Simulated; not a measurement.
Unnamed-code run on Re (P-3m1, 2 atoms in the cell): self-consistent single point.

Method of the run: PBE (plane waves, PAW; the unnamed code).

The change in words: lattice scaled by 0.98; basis.ecutrho_ratio: default → 16. Reference geometry:
```
CELL_PARAMETERS angstrom
      1.37310    -2.37828     0.00000
      1.37310     2.37828     0.00000
      0.00000     0.00000     4.43770
ATOMIC_POSITIONS crystal
  Re 0.33333 0.66667 0.26127
  Re 0.66667 0.33333 0.75000
```

Reference input (self-consistent single point, DFT, PBE, plane waves, default PAW files): basis.ecutwfc = 30.9 Ry; kpoints.mp_grid.grid = 14 14 8; hamiltonian.xc = pbe; hamiltonian.pseudopotentials = {kind: paw} (the program's default PAW files); scf.occupations.method = gaussian; scf.occupations.width = 0.0073 Ry. This run's input differs from it in these lines:

Input for the unnamed code:
```diff
@@ -3,5 +3,5 @@
   lattice:
-    - [1.37310000, -2.37827900, 0.00000000]
-    - [1.37310000, 2.37827900, 0.00000000]
-    - [0.00000000, 0.00000000, 4.43770000]
+    - [1.34563800, -2.33071300, 0.00000000]
+    - [1.34563800, 2.33071300, 0.00000000]
+    - [0.00000000, 0.00000000, 4.34894600]
   atoms:
@@ -11,2 +11,3 @@
   ecutwfc: 30.9 Ry
+  ecutrho_ratio: 16
 kpoints:
```

Output, abridged:

```
SCF iter   1: F=—  HF=-21735.836466 eV  |F-HF|=—  |Δ(HF+E_count)|=         —  Δρ=9.11e-3  dr2=8.99e-3  ethr=1.77e-3  ⟨swp⟩=5.4  Hψ=14686  notcnv=0
all-band conjugate gradients solve this SCF's bands
preconditioner: auto → none
SCF iter   2: F=—  HF=-21735.838005 eV  |F-HF|=—  |Δ(HF+E_count)|=   1.54e-3  Δρ=5.38e-3  dr2=3.38e-3  ethr=3.00e-5  ⟨swp⟩=1.3  Hψ=4641  notcnv=0
SCF iter   3: F=—  HF=-21735.838695 eV  |F-HF|=—  |Δ(HF+E_count)|=   6.90e-4  Δρ=3.26e-4  dr2=1.62e-5  ethr=1.13e-5  ⟨swp⟩=2.0  Hψ=4325  notcnv=0
SCF iter   4: F=—  HF=-21735.838697 eV  |F-HF|=—  |Δ(HF+E_count)|=   1.60e-6  Δρ=1.27e-4  dr2=1.23e-5  ethr=5.41e-8  ⟨swp⟩=2.0  Hψ=5397  notcnv=0
SCF iter   5: F=—  HF=-21735.838695 eV  |F-HF|=—  |Δ(HF+E_count)|=   2.53e-6  Δρ=5.12e-5  dr2=1.95e-6  ethr=4.09e-8  ⟨swp⟩=2.0  Hψ=4585  notcnv=0
SCF iter   6: F=-21735.838694 eV  HF=-21735.838694 eV  |F-HF|=4.77e-8  |Δ(HF+E_count)|=   4.29e-7  Δρ=1.20e-5  dr2=6.36e-8  ethr=3.33e-10  ⟨swp⟩=3.3  Hψ=12981  notcnv=0
SCF 1 converged in 6 iterations: F = -21735.838694 eV  dr2 = 6.36e-8
Free energy (F): -21735.838694 eV
Internal energy: -21735.832128 eV  (E = F + TS)
E sigma→0 (E₀):  -21735.835411 eV
Entropy (-TS):   -0.006566 eV (-3.283 meV/atom)
Fermi energy:    26.142807 eV
--- Forces (eV/Å), atoms counted from 1 ---
  atom   1  Re    -0.00000000     0.00000000    -0.47837859
  atom   2  Re     0.00000000    -0.00000000     0.47837859
--- Stress (GPa, compression-positive) ---
       41.309711       0.000000       0.000000
        0.000000      41.309711      -0.000000
        0.000000      -0.000000      42.397522
  P = ⅓ Tr σ = 41.6723 GPa (416.723 kbar)
  The stress holds the Pulay correction. Without it, at fixed plane waves, as pw.x and ABINIT print it: P = 41.4745 GPa
```

The run converged in 6 iterations. Against the reference run the free energy rises by 141 meV/atom, the pressure goes from 12.72 to 41.67 GPa and the largest force goes from 0.264 to 0.478 eV/Å.

The starting cell has typed, rounded lattice constants, without a prior relaxation at this level. Its lattice was rescaled by up to half a per cent. One atom was moved a little off its site on purpose. For this run, on top of that: lattice scaled by 0.98. Spin polarisation is off. The unnamed code's pressure includes its estimate of the finite-basis (Pulay) stress.
